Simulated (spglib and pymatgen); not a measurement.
**RbAlCl4: a form to analyse**

```yaml
crystal:
  lattice:
    - [11.23794, 0.00000, 0.00000]
    - [0.00000, 7.03915, 0.00000]
    - [0.00000, 0.00000, 9.27774]
  atoms:
    - { symbol: Rb, position: [0.18120, 0.25000, 0.66111] }
    - { symbol: Rb, position: [0.81880, 0.75000, 0.33889] }
    - { symbol: Rb, position: [0.31880, 0.75000, 0.16111] }
    - { symbol: Rb, position: [0.68120, 0.25000, 0.83889] }
    - { symbol: Al, position: [0.06325, 0.25000, 0.19166] }
    - { symbol: Al, position: [0.93675, 0.75000, 0.80834] }
    - { symbol: Al, position: [0.43675, 0.75000, 0.69166] }
    - { symbol: Al, position: [0.56325, 0.25000, 0.30834] }
    - { symbol: Cl, position: [0.39018, 0.25000, 0.40305] }
    - { symbol: Cl, position: [0.60982, 0.75000, 0.59695] }
    - { symbol: Cl, position: [0.10982, 0.75000, 0.90305] }
    - { symbol: Cl, position: [0.89018, 0.25000, 0.09695] }
    - { symbol: Cl, position: [0.20280, 0.25000, 0.03532] }
    - { symbol: Cl, position: [0.79720, 0.75000, 0.96468] }
    - { symbol: Cl, position: [0.29720, 0.75000, 0.53532] }
    - { symbol: Cl, position: [0.70280, 0.25000, 0.46468] }
    - { symbol: Cl, position: [0.08242, 0.00274, 0.32544] }
    - { symbol: Cl, position: [0.91758, 0.99726, 0.67456] }
    - { symbol: Cl, position: [0.41758, 0.99726, 0.82544] }
    - { symbol: Cl, position: [0.58242, 0.00274, 0.17456] }
    - { symbol: Cl, position: [0.58242, 0.49726, 0.17456] }
    - { symbol: Cl, position: [0.41758, 0.50274, 0.82544] }
    - { symbol: Cl, position: [0.91758, 0.50274, 0.67456] }
    - { symbol: Cl, position: [0.08242, 0.49726, 0.32544] }
```

Q: Write the same structure as an XYZ file.

A: 
```xyz
24
Lattice="11.2379 0.0000 0.0000 0.0000 7.0391 0.0000 0.0000 0.0000 9.2777" Properties=species:S:1:pos:R:3 pbc="T T T"
Rb     2.0363     1.7598     6.1336
Rb     9.2016     5.2794     3.1441
Rb     3.5827     5.2794     1.4947
Rb     7.6553     1.7598     7.7830
Al     0.7108     1.7598     1.7782
Al    10.5271     5.2794     7.4996
Al     4.9082     5.2794     6.4170
Al     6.3298     1.7598     2.8607
Cl     4.3848     1.7598     3.7394
Cl     6.8531     5.2794     5.5383
Cl     1.2342     5.2794     8.3783
Cl    10.0038     1.7598     0.8995
Cl     2.2791     1.7598     0.3277
Cl     8.9589     5.2794     8.9501
Cl     3.3399     5.2794     4.9666
Cl     7.8980     1.7598     4.3112
Cl     0.9262     0.0193     3.0193
Cl    10.3117     7.0199     6.2584
Cl     4.6927     7.0199     7.6582
Cl     6.5452     0.0193     1.6195
Cl     6.5452     3.5003     1.6195
Cl     4.6927     3.5389     7.6582
Cl    10.3117     3.5389     6.2584
Cl     0.9262     3.5003     3.0193
```

Coordinates from mp-1209422 of the Materials Project (computed, not measured). Analysis: spglib and pymatgen, 0.01 Å.
